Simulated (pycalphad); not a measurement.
CALPHAD calculation (pycalphad, COST 507 light-alloy database (1999)), 1 atm. These are 1990s assessments: newer ones move some temperatures and phases. Phase fractions are per mole of atoms. Diffusion is slow at the low end, where real alloys seldom reach equilibrium.

Task: Give the equilibrium state of V-13.36Zr (at.%) at 402 °C.

Result: 
```
T = 675.00 K, P = 101325 Pa, N = 1 mol of atoms
G = -26671 J/mol, H = 9549 J/mol, S = 53.66 J/(mol K)  (SER reference)
chemical potentials (J/mol): V -25324, Zr -35409
phase             fraction       x(V)      x(Zr)
BCC_A2              0.6002     0.9994    0.00057
V2ZR                0.3998     0.6667     0.3333
```

Task: Give the equilibrium state of V-13.36Zr (at.%) at 1602 °C.

Result: bcc, fraction 0.601, with 3.8 Zr at.%; liquid, fraction 0.399, with 27.7 Zr at.%.

Database names, with the compositions (at.%) that they take in these runs: V2ZR: V 67 Zr 33. BCC_A2 is bcc.
